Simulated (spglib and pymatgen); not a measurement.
Space group P6₃/mmc (No. 194); a = 6.082 Å, b = 6.082 Å, c = 9.513 Å, α = 90.00°, β = 90.00°, γ = 120.00°

| atom | site | symmetry | x | y | z |
|---|---|---|---|---|---|
| Dy | 2a | -3m. | 0.0000 | 0.0000 | 0.0000 |
| Dy | 2c | -6m2 | 0.3333 | 0.6667 | 0.2500 |
| Al | 6h | mm2 | 0.3668 | 0.1834 | 0.2500 |
| Al | 6g | .2/m. | 0.5000 | 0.5000 | 0.5000 |

Problem. List the spots of the zero-order Laue zone for the beam along [101].

Solution. one of each Friedel pair, out to 0.65 1/Å (kinematic intensities, thin crystal, no double diffraction; above 0.5 % of the strongest):

| hkl | g (1/Å) | d (Å) | I (%) |
|---|---|---|---|
| 010 | 0.190 | 5.267 | 0.7 |
| 1 0 -1 | 0.217 | 4.608 | 5.1 |
| 1 -1 -1 | 0.217 | 4.608 | 5.1 |
| 020 | 0.380 | 2.633 | 15 |
| 2 0 -2 | 0.434 | 2.304 | 100 |
| 2 -2 -2 | 0.434 | 2.304 | 100 |
| 1 2 -1 | 0.513 | 1.948 | 4.6 |
| 1 -3 -1 | 0.513 | 1.948 | 4.6 |
| 2 1 -2 | 0.545 | 1.836 | 5.5 |
| 2 -3 -2 | 0.545 | 1.836 | 5.5 |
| 030 | 0.570 | 1.756 | 14 |
| 3 -1 -3 | 0.593 | 1.686 | 3.7 |
| 3 -2 -3 | 0.593 | 1.686 | 3.7 |
| 3 0 -3 | 0.651 | 1.536 | 0.6 |
| 3 -3 -3 | 0.651 | 1.536 | 0.6 |

Structure: Materials Project mp-569981, relaxed with DFT. Worked out with spglib and pymatgen to 0.01 Å.
